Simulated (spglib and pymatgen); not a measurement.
PrY$_{3}$: hexagonal, a = 7.3808 Å, b = 7.3808 Å, c = 5.9162 Å, α = 90.00°, β = 90.00°, γ = 120.00°.

**Question.** Compute d for (2 -1 2) and (-2 3 3) and their interplanar angle.

**Answer.** d(2 -1 2) = 2.308 Å, d(-2 3 3) = 1.528 Å, angle between normals 69.8°; both lie in the zone [-9 -10 4].

**Question.** Compute d for (3 0 -2) and (123) and their interplanar angle.

**Answer.** d(3 0 -2) = 1.729 Å, d(123) = 1.528 Å, angle between normals 93.7°; both lie in the zone [4 -11 6].

**Question.** Give the spacings of the planes (301) and (113) and the angle between them.

**Answer.** d(301) = 2.005 Å, d(113) = 1.739 Å, angle between normals 46.9°; both lie in the zone [-1 -8 3].

Structure: Materials Project mp-1186784, relaxed with DFT. (spglib and pymatgen; tolerance 0.01 Å.)
